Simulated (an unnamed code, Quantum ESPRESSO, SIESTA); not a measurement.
**SrAuO₂ (P1, 8 atoms in the cell) computed with different codes at matched settings**

Relaxation of cell and atoms.

```
SrAuO2
1.0
    3.58483    -4.98205     0.00000
    3.58483     4.98205     0.00000
   -0.00199     0.00000     3.67160
Sr Au O
2 2 4
Direct
  0.50063   0.02260   0.99191
  0.01289   0.50479   0.01435
  0.00292   0.99796   0.51409
  0.50713   0.50055   0.48735
  0.68893   0.28408   0.47048
  0.30783   0.71523   0.51589
  0.72707   0.73102   0.80805
  0.25261   0.24378   0.19789
```

Shared settings, as the unnamed code writes them: kpoints.mp_grid.grid = 3 3 5; scf.occupations.method = fixed. Potentials and cutoffs stand in the table.

```json
[
 {"code": "Quantum ESPRESSO", "model": "LDA (PZ), GBRV 1.5 ultrasoft (LDA) pseudopotentials", "final volume (Å³/atom)": "14.96", "gap on the mesh (eV)": "1.700", "cutoff": "40 Ry"},
 {"code": "unnamed code", "model": "LDA (PW92), PAW files made with PBE", "final volume (Å³/atom)": "14.94", "gap on the mesh (eV)": "1.710", "cutoff": "default"},
 {"code": "SIESTA", "model": "LDA PW92, numerical atomic orbitals DZP, PseudoDojo LDA standard norm-conserving potentials (rewritten from UPF to PSML)", "final volume (Å³/atom)": "15.00", "gap on the mesh (eV)": "1.557", "cutoff": "grid 300 Ry"}
]
```

Gaps are read on the mesh.

On the unnamed code's run: spin-orbit coupling is off.

The spread over the programs that give each value: final volume within 0.06 Å³/atom; gap on the mesh within 0.153 eV.

SIESTA uses small atom-centred bases, whose incompleteness enters pressures, forces and empty levels differently from a plane-wave cutoff. The same LDA comes in different parametrisations, which differ slightly. The programs treat the finite-basis stress differently while the cell relaxes: the unnamed code adds an estimate of it.

The starting cell comes from a database of computed structures (which also holds hypothetical and non-ambient phases and stackings), without a prior relaxation at this level. Its atoms were displaced at random from the sites of space group no. 12.

Keys are those of the unnamed code.
